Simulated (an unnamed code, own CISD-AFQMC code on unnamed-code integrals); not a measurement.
H3FSi2, SMILES `F[Si][SiH3]` (lower singlet) (charge 0, multiplicity 1). This singlet lies 1.07 eV below the relaxed triplet at the level frozen-core CCSD(T)/cc-pVTZ // PBE0-D3(BJ)/def2-TZVP (unnamed code).

Z-matrix (Å, degrees):
```
Si
H 1 1.4896
H 1 1.4940 2 108.72
H 1 1.4940 2 108.72 3 115.61
Si 1 2.4418 2 115.68 4 122.19
F 5 1.6167 1 98.41 2 -0.04
```
Charge 0, spin multiplicity 1.

Frozen-core correlation energies in cc-pVDZ at a geometry from PBE0-D3(BJ)/def2-TZVP, on an HF energy of -679.03902 Ha (<S^2> = 0.00, restricted and unstable towards unrestricted orbitals). Wave-function levels are from the unnamed code, the walk from an own CISD-AFQMC code on the unnamed code integrals (time step 0.005/Ha, trial state from CCSD amplitudes, largest double 0.07).

```json
[
 {"level": "MP2", "correlation energy (mHa)": "-367.3"},
 {"level": "CCSD", "correlation energy (mHa)": "-409.4"},
 {"level": "CCSD(T)", "correlation energy (mHa)": "-418.8"},
 {"level": "CCSDT(Q)", "correlation energy (mHa)": "-420.9"}
]
```

What correlation energy does phaseless AFQMC give, and where does it lie among these levels?

-421.2 ± 0.4 mHa (one standard error). AFQMC minus each level: MP2 -53.9 mHa, CCSD -11.8 mHa, CCSD(T) -2.4 mHa, CCSDT(Q) -0.3 mHa.
